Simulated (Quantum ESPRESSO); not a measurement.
Cs₂LiBiBr₆ (Fm-3m) under strain

```yaml
crystal:
  lattice:
    - [0.00000, 5.67284, 5.67284]
    - [5.67284, 0.00000, 5.67284]
    - [5.67284, 5.67284, 0.00000]
  atoms:
    - { symbol: Cs, position: [0.75000, 0.75000, 0.75000] }
    - { symbol: Cs, position: [0.25000, 0.25000, 0.25000] }
    - { symbol: Li, position: [0.50000, 0.50000, 0.50000] }
    - { symbol: Bi, position: [0.00000, 0.00000, 0.00000] }
    - { symbol: Br, position: [0.74635, 0.25365, 0.25365] }
    - { symbol: Br, position: [0.25365, 0.74635, 0.74635] }
    - { symbol: Br, position: [0.25365, 0.74635, 0.25365] }
    - { symbol: Br, position: [0.74635, 0.25365, 0.74635] }
    - { symbol: Br, position: [0.25365, 0.25365, 0.74635] }
    - { symbol: Br, position: [0.74635, 0.74635, 0.25365] }
```
Geometry: a computed entry of the Materials Project; it was not checked against measured cells. It is Cs2LiBiBr6 in Fm-3m; whether this form has been observed was not checked. Stability against distortions was not tested.

Isotropic strain: all lattice vectors are scaled together, so the volume changes by about three times as much; fractional positions kept.

Method: field gradients by the PAW reconstruction of the field gradient on a scalar-relativistic PBE ground state (a modified build of Quantum ESPRESSO, JTH datasets), 20 Ha, k-mesh 4×4×4 through Γ. Values are those of the named site's first atom. Cores are frozen. Against all-electron runs on small test molecules, this scheme's |Vzz| missed by +6 % on Li, −5 % on Br. Cs, Bi had no test against all-electron runs. Spin–orbit coupling is left out, a limit on Cs, Bi.

Unchanged cell: Vzz Br (a.u.) = 2.504.

Problem. How do these values move along the path (lattice scale factor: 0.98, 1.02)?

Solution. 
```
lattice scale factor  Vzz Br (a.u.)
--------------------  -------------
0.98                          2.369
1                             2.504
1.02                          2.632
```
